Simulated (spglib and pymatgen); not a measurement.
Total pair distribution g(r) of the ideal crystal, all pairs weighted alike, broadened by a Gaussian of σ = 0.08 Å:

```
r (Å) | g(r)
      1.9 |  0.00
      2.0 |  0.06
      2.1 | ######## 1.20
      2.2 | ############################## 4.78
      2.3 | ######################### 4.03
      2.4 | ##### 0.72
      2.5 |  0.03
      2.6 |  0.00
      2.7 |  0.00
      2.8 |  0.04
      2.9 | ### 0.47
      3.0 | ####### 1.12
      3.1 | #### 0.60
      3.2 | ##### 0.76
      3.3 | ################ 2.53
      3.4 | ############ 1.92
      3.5 | ### 0.44
      3.6 | #### 0.65
      3.7 | ##### 0.72
      3.8 | ######## 1.26
      3.9 | ################## 2.94
      4.0 | ############# 2.13
      4.1 | ######### 1.45
      4.2 | ###### 1.01
      4.3 | # 0.22
      4.4 | ## 0.27
      4.5 | ### 0.50
      4.6 | # 0.20
      4.7 |  0.02
      4.8 | # 0.11
      4.9 | #### 0.71
      5.0 | ####### 1.18
      5.1 | ###### 0.97
      5.2 | ########## 1.53
      5.3 | ######## 1.34
      5.4 | ######### 1.51
      5.5 | ######## 1.21
      5.6 | ###### 0.92
      5.7 | ######### 1.44
      5.8 | ############ 1.90
      5.9 | ######### 1.40
      6.0 | ######## 1.29
```

### Question
To which candidate does the pair distribution belong?
(A) TlCu3S2, C2/m (No. 12), a = 14.4270 Å, b = 3.8111 Å, c = 8.3955 Å, α = γ = 90.00°, β = 111.16°
(B) Co2CuS4, Fd-3m, origin choice 1 (No. 227), a = b = c = 9.4213 Å, α = β = γ = 90.00°
(C) CoPS, P2₁3 (No. 198), a = b = c = 5.4016 Å, α = β = γ = 90.00°
(D) RbCu3S2, C2/m (No. 12), a = 14.5901 Å, b = 3.8856 Å, c = 8.4561 Å, α = γ = 90.00°, β = 111.76°

### Answer
B, Co2CuS4, Fd-3m, origin choice 1 (No. 227), a = b = c = 9.4213 Å, α = β = γ = 90.00°

Other candidates: RbCu3S2, DFT-relaxed, Materials Project mp-10985; TlCu3S2, DFT-relaxed, Materials Project mp-13829; CoPS, DFT-relaxed, Materials Project mp-1226003.

Structure: Materials Project mp-3925, relaxed with DFT. By spglib and pymatgen, symprec 0.01 Å.
